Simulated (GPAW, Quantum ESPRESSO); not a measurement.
A Quantum ESPRESSO input for a self-consistent single point of LaSiNi₄ (P1, 6 atoms in the cell) (DFT, LDA (PZ), plane waves, GBRV 1.5 ultrasoft (LDA) pseudopotentials):

```fortran
&CONTROL
    calculation = 'scf'
    prefix = 'scf'
    outdir = './out'
    pseudo_dir = './'
    tprnfor = .true.
    tstress = .true.
/
&SYSTEM
    ibrav = 0
    nat = 6
    ntyp = 3
    ecutwfc = 50
    ecutrho = 400
    occupations = 'smearing'
    smearing = 'fd'
    degauss = 0.0073499
/
&ELECTRONS
    conv_thr = 1.0d-10
/
ATOMIC_SPECIES
La   138.9055  la_lda_v1.uspp.F.UPF
Si    28.0850  si_lda_v1.uspp.F.UPF
Ni    58.6934  ni_lda_v1.4.uspp.F.UPF
ATOMIC_POSITIONS {crystal}
La    0.0059890000    0.0119520000    0.0090490000
Si    0.4893350000    0.5153100000    0.4936430000
Ni    0.3444010000    0.6533930000   -0.0010400000
Ni    0.6552830000    0.3387210000   -0.0139360000
Ni    0.5032940000    0.0000210000    0.4838090000
Ni    0.0016990000    0.4806010000    0.5284770000
K_POINTS {automatic}
4 4 5  0 0 0
CELL_PARAMETERS {bohr}
   4.9262892398    -7.7800308010     0.0000000000
   4.9262892398     7.7800308010     0.0000000000
   0.0000000000     0.0000000000     7.4635300210
```

Translate this input to GPAW.

One input that does it (others would too):

```python
from ase import Atoms
from ase.units import GPa
from gpaw import GPAW, PW, FermiDirac

atoms = Atoms(['La', 'Si', 'Ni', 'Ni', 'Ni', 'Ni'],
              cell=[[2.606880, -4.117015, 0.000000],
                    [2.606880, 4.117015, 0.000000],
                    [0.000000, 0.000000, 3.949530]],
              positions=[[0.046770, 0.024550, 0.035739],
                         [2.618989, 0.106939, 1.949658],
                         [2.601129, 1.272125, -0.004108],
                         [2.591249, -1.303291, -0.055041],
                         [1.312082, -2.071982, 1.910818],
                         [1.257298, 1.971647, 2.087236]],
              pbc=True)

calc = GPAW(mode=PW(850),
            xc='LDA',
            kpts={'size': (4, 4, 5), 'gamma': True},
            occupations=FermiDirac(0.1),
            nbands=-12,
            symmetry={'symmorphic': False, 'tolerance': 0.0005},
            maxiter=120,
            txt='-')

atoms.calc = calc

energy = atoms.get_potential_energy()
print('Energy (eV):', round(energy, 6))
forces = atoms.get_forces()
print('Forces (eV/Ang):')
print(forces.round(5))
stress = atoms.get_stress()
print('Stress (GPa, Voigt):', (stress / GPa).round(4))
```

Basis settings and potentials, where a program has them, do not carry over. This input uses DFT LDA (Perdew-Wang 92), plane waves, GPAW PAW datasets LDA (gpaw-data 1.0.1). LDA parametrisations can differ slightly between programs.

The starting cell comes from a database of computed structures (which also holds hypothetical and non-ambient phases and stackings), without a prior relaxation at this level. Its atoms were displaced at random from the sites of space group no. 65.
